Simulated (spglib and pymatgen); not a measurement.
Ge4Rh: trigonal, a = 6.2159 Å, b = 6.2159 Å, c = 7.8250 Å, α = 90.00°, β = 90.00°, γ = 120.00°.

Q: Compute d for (230) and (2 -2 1) and their interplanar angle.

A: d(230) = 1.235 Å, d(2 -2 1) = 2.545 Å, angle between normals 96.2°; both lie in the zone [3 -2 -10].

Q: Compute d for (3 -2 3) and (001) and their interplanar angle.

A: d(3 -2 3) = 1.604 Å, d(001) = 7.825 Å, angle between normals 52.0°; both lie in the zone [-2 -3 0].

Q: Give the spacings of the planes (3 -2 -1) and (3 -2 1) and the angle between them.

A: d(3 -2 -1) = 1.969 Å, d(3 -2 1) = 1.969 Å, angle between normals 29.1°; both lie in the zone [-2 -3 0].

The structure is the DFT-relaxed one (GGA, GGA+U or r2SCAN) of Materials Project entry mp-1104286. By spglib and pymatgen, symprec 0.01 Å.
